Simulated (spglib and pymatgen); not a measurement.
Total pair distribution g(r) of the ideal crystal, all pairs weighted alike, broadened by a Gaussian of σ = 0.08 Å:

(r (Å), g(r)): (2.0, 0.00); (2.1, 0.02); (2.2, 0.24); (2.3, 1.16); (2.4, 2.18); (2.5, 1.45); (2.6, 1.44); (2.7, 1.43); (2.8, 1.00); (2.9, 1.53); (3.0, 1.55); (3.1, 1.81); (3.2, 1.75); (3.3, 1.99); (3.4, 1.61); (3.5, 0.39); (3.6, 0.02); (3.7, 0.00); (3.8, 0.01); (3.9, 0.20); (4.0, 1.22); (4.1, 2.77); (4.2, 1.89); (4.3, 0.50); (4.4, 0.34); (4.5, 0.59); (4.6, 0.63); (4.7, 1.38); (4.8, 1.69); (4.9, 1.15); (5.0, 0.33); (5.1, 0.13); (5.2, 0.93); (5.3, 1.77); (5.4, 0.76); (5.5, 0.08); (5.6, 0.18); (5.7, 0.95); (5.8, 1.72); (5.9, 1.43); (6.0, 2.01)

### Question
Which structure gives this pair distribution?
(A) HoCu4Au, F-43m (No. 216), a = b = c = 7.0324 Å, α = β = γ = 90.00°
(B) Ho(Al2Cu)4, I4/mmm (No. 139), a = b = 8.7254 Å, c = 5.0760 Å, α = β = γ = 90.00°
(C) HoAl3Cu, I4mm (No. 107), a = b = 4.0966 Å, c = 10.6197 Å, α = β = γ = 90.00°
(D) HoCuSn, P6₃/mmc (No. 194), a = b = 4.5231 Å, c = 7.3008 Å, α = β = 90.00°, γ = 120.00°

### Answer
C, HoAl3Cu, I4mm (No. 107), a = b = 4.0966 Å, c = 10.6197 Å, α = β = γ = 90.00°

Other candidates: HoCuSn, DFT-relaxed, Materials Project mp-1018724; Ho(Al2Cu)4, DFT-relaxed, Materials Project mp-1104954; HoCu4Au, DFT-relaxed, Materials Project mp-1024994.

Coordinates from mp-1224113 of the Materials Project (computed, not measured). By spglib and pymatgen, symprec 0.01 Å.
